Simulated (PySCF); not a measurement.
Gas-phase reaction: i-Si₄H₁₀ + Si = 5 SiH₂

Computed with PySCF and rigid-rotor harmonic-oscillator thermochemistry at 1 bar. † marks an energy on the PBE0/def2-TZVP geometry and frequencies; other levels use their own. CCSD(T) freezes the core. Open shells (unrestricted): Si (multiplicity 3); the rest are closed-shell singlets. Spin-orbit splitting is ignored; it lowers the true energy and changes the entropy of Si. CCSD(T) isn't extrapolated to the basis-set limit.

PBE/def2-SVP gives ΔH°(298 K) = 783 kJ.

**Question.** What do PBE0/def2-TZVP, CCSD(T)/def2-SVP†, ωB97X-V/def2-TZVP† give?

**Answer.** PBE0/def2-TZVP: 806 kJ; CCSD(T)/def2-SVP†: 719 kJ; ωB97X-V/def2-TZVP†: 784 kJ. For scale, ΔH°(298 K) is 783 kJ at this level, 710 kJ at ωB97M-V/def2-TZVP†, and runs from 652 to 857 kJ over the 17 levels computed († marks an energy on the PBE0/def2-TZVP geometry).
